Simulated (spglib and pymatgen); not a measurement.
A powder of KMn(PO3)3 is hexagonal.

Simulated powder pattern, Mo Kα, λ = 0.71073 Å (kinematic, ideal powder, no thermal factors, no anomalous dispersion; the 18 strongest lines at most, above 1 %, up to 2θ = 45°):

```csv
2θ (°),I/Imax (%)
6.96,26
10.61,100
12.72,45
13.95,19
14.50,78
16.05,10
18.48,13
18.92,13
20.13,15
20.98,19
21.32,17
22.49,8.4
24.57,21
25.60,9.2
25.61,8.9
26.56,9.2
27.10,12
29.27,8.6
```

### Question
What lattice and cell parameters give these lines?

### Answer
Centring P, a = b = 6.760 Å, c = 10.184 Å, α = β = 90.00°, γ = 120.00°. Lines: 6.96° (1 0 -1 0), 10.61° (1 0 -1 2), 12.72° (1 1 -2 1), 13.95° (2 0 -2 0), 14.50° (1 1 -2 2), 16.05° (0004), 18.48° (2 1 -3 0), 18.92° (2 1 -3 1), 20.13° (1 1 -2 4), 20.98° (3 0 -3 0), 21.32° (2 0 -2 4), 22.49° (3 0 -3 2), 24.57° (2 1 -3 4), 25.60° (2 2 -4 2), 25.61° (3 1 -4 1), 26.56° (3 1 -4 2), 27.10° (1 1 -2 6), 29.27° (4 0 -4 2). The structure behind the pattern has space group P-6c2 (No. 188); the lines alone need not fix it.

Coordinates from mp-1211527 of the Materials Project (computed, not measured). By spglib and pymatgen, symprec 0.01 Å.
